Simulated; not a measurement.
The lowest singlet and triplet of C2H4 (SMILES [CH]C); geometries from B3LYP-D3(BJ)/def2-TZVP, each state relaxed from the structure named, with no frequency check.
Singlet (charge 0, multiplicity 1):
```xyz
6

C      0.75921    -0.41551     0.04138
C     -0.55691     0.18062    -0.08390
H      1.48075     0.42277     0.10174
H     -0.64873     0.29310     1.03002
H     -1.36220    -0.49428    -0.37683
H     -0.68364     1.18774    -0.49980
```

A positive gap puts the triplet lower; no zero-point energy. R- takes a restricted singlet. U- takes an unrestricted singlet (broken symmetry where lower, unprojected). The triplet is unrestricted in single-reference levels. Active spaces average the two states.

Correlated levels freeze the cores.

Codes used: unnamed code (Gaussian basis) for Hartree–Fock, density functionals and correlated methods. Values without a source in brackets are computed.

```
level                                     gap E(singlet) − E(triplet), vertical, at the singlet's geometry (kJ/mol)
----------------------------------------  -------------------------------------------------------------------------
R-HF/cc-pVQZ                                                                                                   14.1
R-wB97X-V/def2-TZVPP                                                                                          -68.0
U-MP2/cc-pVDZ (spin-contaminated)                                                                        (withheld)
R-MP2/cc-pVTZ                                                                                            (withheld)
U-CCSD/cc-pVQZ (spin-contaminated)                                                                            -54.3
U-CCSD(T)/cc-pVTZ (spin-contaminated)                                                                         -56.1
SC-NEVPT2 on SA-CASSCF(2,2)/cc-pVTZ                                                                           -55.2
FIC-NEVPT4(SD) on SA-CASSCF(2,2)/cc-pVTZ                                                                      -57.0
FIC-MRCISD+Q on SA-CASSCF(2,2)/cc-pVTZ                                                                        -58.0
```

Question: Complete the blanks.

Answer: 
- U-MP2/cc-pVDZ (spin-contaminated), gap E(singlet) − E(triplet), vertical, at the singlet's geometry (kJ/mol): -29.3
- R-MP2/cc-pVTZ, gap E(singlet) − E(triplet), vertical, at the singlet's geometry (kJ/mol): -46.4

Doubts at one or more of the structures used: a restricted determinant that unrestricted orbitals would lower (R-HF/cc-pVQZ, R-wB97X-V/def2-TZVPP, R-MP2/cc-pVTZ); T1 above 0.05 (U-CCSD/cc-pVQZ (spin-contaminated), U-CCSD(T)/cc-pVTZ (spin-contaminated)).

The program is an electronic-structure code.
